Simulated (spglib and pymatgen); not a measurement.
Total pair distribution g(r) of the ideal crystal, all pairs weighted alike, broadened by a Gaussian of σ = 0.08 Å:

```
r (Å) | g(r)
      3.4 |  0.00
      3.5 | # 0.19
      3.6 | ########## 2.80
      3.7 | ############################## 8.74
      3.8 | #################### 5.74
      3.9 | ### 0.79
      4.0 |  0.03
      4.1 | # 0.23
      4.2 | ######## 2.35
      4.3 | ################## 5.13
      4.4 | ######## 2.35
      4.5 | # 0.23
      4.6 |  0.00
      4.7 |  0.00
      4.8 |  0.00
      4.9 |  0.00
      5.0 |  0.00
      5.1 |  0.00
      5.2 |  0.00
      5.3 |  0.00
      5.4 |  0.00
      5.5 |  0.00
      5.6 |  0.00
      5.7 |  0.00
      5.8 |  0.01
      5.9 | # 0.37
      6.0 | ########## 2.98
```

Problem. Pick the candidate that matches the pair distribution.
A) Yb, Im-3m (No. 229), a = b = c = 4.3030 Å, α = β = γ = 90.00°
B) Yb, Fm-3m (No. 225), a = b = c = 5.4493 Å, α = β = γ = 90.00°
C) Yb, P6₃/mmc (No. 194), a = b = 3.8529 Å, c = 6.3770 Å, α = β = 90.00°, γ = 120.00°

Solution. A, Yb, Im-3m (No. 229), a = b = c = 4.3030 Å, α = β = γ = 90.00°

Other candidates: Yb, DFT-relaxed, Materials Project mp-141; Yb, DFT-relaxed, Materials Project mp-162.

The structure is the DFT-relaxed one (GGA, GGA+U or r2SCAN) of Materials Project entry mp-71. Analysis: spglib and pymatgen, 0.01 Å.
